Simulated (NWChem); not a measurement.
Species: CH₅GeNOSi; SMILES O=C=N[SiH2][GeH3]

```xyz
10

O      0.9245    -3.6273     0.0036
C      0.2875    -2.6481    -0.0029
N     -0.3741    -1.6507    -0.0064
Si    -1.2054    -0.1382     0.0019
Ge     0.3845     1.6389    -0.0001
H     -2.0773    -0.0717    -1.2075
H     -2.0665    -0.0784     1.2194
H     -0.3406     2.9979     0.0075
H      1.2822     1.5481     1.2469
H      1.2706     1.5558    -1.2559
```
Atoms are numbered in this order, from 1.

Results from NWChem. Medium grid unless said otherwise, to which SCAN and Minnesota functionals are sensitive. Structure relaxed at the PBE0/def2-SVP level.

### Question
Order these by “orbital gap (eV)”, lowest first: PBE/def2-TZVP; B3LYP/def2-TZVP; r2SCAN/def2-TZVP; PBE0/def2-TZVP.

### Answer
PBE/def2-TZVP (5.72), r2SCAN/def2-TZVP (6.30), B3LYP/def2-TZVP (7.33), PBE0/def2-TZVP (7.72)
